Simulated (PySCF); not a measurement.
Gas-phase reaction: 2 Al₂O + Al(OH)₃ → 5 AlO + 3 H

Computed with PySCF and rigid-rotor harmonic-oscillator thermochemistry at 1 bar. S°(298 K) at PBE0/def2-TZVP differs from the NASA 1993 table for Al₂O (+6 J/mol/K); whether the harmonic model or the table's entry is off was not settled. † marks an energy on the PBE0/def2-TZVP geometry and frequencies; other levels use their own. Open shells (unrestricted): AlO (multiplicity 2), H (multiplicity 2); the rest are closed-shell singlets. Al(OH)₃: computed as isolated molecules; such fragments, hydroxides, amides, oligomers or adducts are transient or little studied in the gas. The harmonic model lacks anharmonicity and excited electronic states, which grow with temperature; levels with a mode under 35 cm⁻¹ are left out. Soft modes under 120 cm⁻¹ make the harmonic entropy rough for Al₂O.

ΔH° and ΔS° at 298 K: M06-2X/def2-TZVP† 2365 kJ, 615 J/K; PBE/def2-SVP 2112 kJ, 613 J/K; PBE0/def2-QZVP† 2240 kJ, 615 J/K.

Q: With the heat capacities included, give log10 K (1 bar) at 600, 1000, 1200, 1400, 1800 K from M06-2X/def2-TZVP†, PBE/def2-SVP, PBE0/def2-QZVP†.

A: 
```tsv
T (K)	M06-2X/def2-TZVP†	PBE/def2-SVP	PBE0/def2-QZVP†
600	-173.6	-151.8	-162.8
1000	-91.3	-78.2	-84.7
1200	-70.7	-59.9	-65.2
1400	-56.0	-46.8	-51.3
1800	-36.4	-29.3	-32.8
```
